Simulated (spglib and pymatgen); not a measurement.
Space group Pnma (No. 62); a = 6.1280 Å, b = 2.9297 Å, c = 13.1057 Å, α = 90.00°, β = 90.00°, γ = 90.00°

| atom | site | symmetry | x | y | z |
|---|---|---|---|---|---|
| Na | 4c | .m. | 0.1499 | 0.2500 | 0.9226 |
| Cu | 4c | .m. | 0.1374 | 0.2500 | 0.6106 |
| Cu | 4c | .m. | 0.1104 | 0.2500 | 0.2418 |
| O | 4c | .m. | 0.1449 | 0.2500 | 0.1014 |
| O | 4c | .m. | 0.0759 | 0.2500 | 0.3809 |

The cell is strained by -3 % along [100]; perpendicular directions and fractional coordinates are kept.

Task: Which space group has the crystal after this change?

Result: Orthorhombic, point group mmm (order 8, from 8), Pearson symbol oP20. (No energy is implied.) Sites in one of the equivalent settings:

Space group Pnma (No. 62); a = 5.9442 Å, b = 2.9297 Å, c = 13.1057 Å, α = β = γ = 90.00°

```tsv
atom	site	symmetry	x	y	z
Na	4c	.m.	0.1499	0.2500	0.9226
Cu	4c	.m.	0.1374	0.2500	0.6106
Cu	4c	.m.	0.1104	0.2500	0.2418
O	4c	.m.	0.1449	0.2500	0.1014
O	4c	.m.	0.0759	0.2500	0.3809
```

The structure is the DFT-relaxed one (GGA, GGA+U or r2SCAN) of Materials Project entry mp-505090. By spglib and pymatgen, symprec 0.01 Å.
